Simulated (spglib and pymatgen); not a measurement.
```cif
data_Cd2In4Se8
_chemical_formula_sum 'Cd2 In4 Se8'
_space_group_name_H-M_alt 'I-4'
_space_group_IT_number 82
_space_group_name_Hall 'I -4'
_cell_length_a 5.94138
_cell_length_b 5.94138
_cell_length_c 11.67967
_cell_angle_alpha 90.000
_cell_angle_beta 90.000
_cell_angle_gamma 90.000
loop_
_atom_site_label
_atom_site_type_symbol
_atom_site_symmetry_multiplicity
_atom_site_Wyckoff_symbol
_atom_site_fract_x
_atom_site_fract_y
_atom_site_fract_z
_atom_site_occupancy
Cd1 Cd 2 a 0.00000 0.00000 0.00000 1
In1 In 2 b 0.00000 0.00000 0.50000 1
In2 In 2 d 0.50000 0.00000 0.25000 1
Se1 Se 8 g 0.22814 0.26276 0.36396 1
```

Which lines does a powder of this crystal give with Cu Kα radiation (λ = 1.54184 Å)?

Simulated powder pattern, Cu Kα, λ = 1.54184 Å (kinematic, ideal powder, no thermal factors, no anomalous dispersion; the 30 strongest lines at most, above 1 %, up to 2θ = 90°):

```csv
2θ (°),I/Imax (%),hkl
15.17,2.0,(002)
16.74,11,(101)
21.15,4.7,(110)
26.13,100,(112)
27.39,7.5,(103)
33.85,5.8,(202)
34.62,9.8,(121)+(211)
37.51,3.7,(114)
41.13,3.5,(213)+(123)
41.54,2.9,(105)
43.06,25,(220)
43.46,48,(204)
46.51,3.5,(301)
51.07,29,(312)+(132)
51.76,14,(116)
58.41,1.6,(314)+(134)
61.06,2.7,(323)+(233)
62.53,7.6,(400)
63.75,3.4,(008)
65.36,1.8,(226)
68.96,5.7,(332)
69.54,11,(136)+(316)
69.56,1.7,(143)+(413)
69.85,2.4,(325)+(235)
79.21,14,(244)+(424)
80.04,6.7,(228)
84.86,6.2,(152)+(512)
85.40,2.8,(336)
86.48,2.8,(1 1 10)
89.15,1.7,(521)+(251)
```

Structure: Materials Project mp-22304, relaxed with DFT. Worked out with spglib and pymatgen to 0.01 Å.
